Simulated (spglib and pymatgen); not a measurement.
Space group I4 (No. 79); a = b = 8.709 Å, c = 4.773 Å, α = β = γ = 90.00°

```csv
atom,site,symmetry,x,y,z
Rb,2a,4..,0.0000,0.0000,0.7015
Ge,8c,1,0.3826,0.1195,0.4998
Pt,8c,1,0.1753,0.3290,0.4998
```

Question: Compute the powder pattern for Ag Kα radiation (λ = 0.560885 Å).

Answer: Simulated powder pattern, Ag Kα, λ = 0.560885 Å (kinematic, ideal powder, no thermal factors, no anomalous dispersion; the 30 strongest lines at most, above 1 %, up to 2θ = 30°):

```tsv
2θ (°)	I/Imax (%)	hkl
5.22	51	(110)
7.39	43	(200)
10.45	20	(220)
10.67	94	(121)+(211)
11.69	91	(310)+(130)
13.50	48	(002)
14.48	25	(112)
14.80	17	(400)
14.95	30	(231)+(321)
15.40	32	(202)
15.70	40	(330)
16.70	100	(411)+(141)
17.89	32	(312)+(132)
20.08	26	(402)
20.76	53	(332)
20.99	6.1	(440)
21.10	12	(251)+(521)
21.65	10	(530)+(350)
21.95	14	(213)+(123)
22.28	14	(600)
23.60	11	(161)+(611)
24.37	7.6	(323)+(233)
24.76	23	(451)+(541)
25.50	30	(143)+(413)
26.14	11	(602)
27.19	7.9	(004)
27.20	14	(262)+(622)
27.97	37	(721)+(271)
29.68	11	(314)+(134)
29.69	9.9	(552)+(712)
```

Coordinates from mp-1219661 of the Materials Project (computed, not measured). (spglib and pymatgen; tolerance 0.01 Å.)
